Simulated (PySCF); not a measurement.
B3LYP has the VWN-RPA correlation part, as in Gaussian. Excitations are Tamm–Dancoff values on a coarser integration grid. The basis has no diffuse functions, so Rydberg states are missing or too high.

Species: ClF$_{3}$Si, SMILES `F[Si](F)(F)Cl` (charge 0, multiplicity 1).

Q: What S1 oscillator strength, HOMO–LUMO gap and T1 excitation (TDA) does B3LYP-D3(BJ)/def2-TZVP in PySCF 2.14.0 give?

A: 
| Item | Value |
|---|---|
| S1 oscillator strength | 0.024 |
| HOMO–LUMO gap | 10.09 eV |
| T1 excitation (TDA) | 8.27 eV |
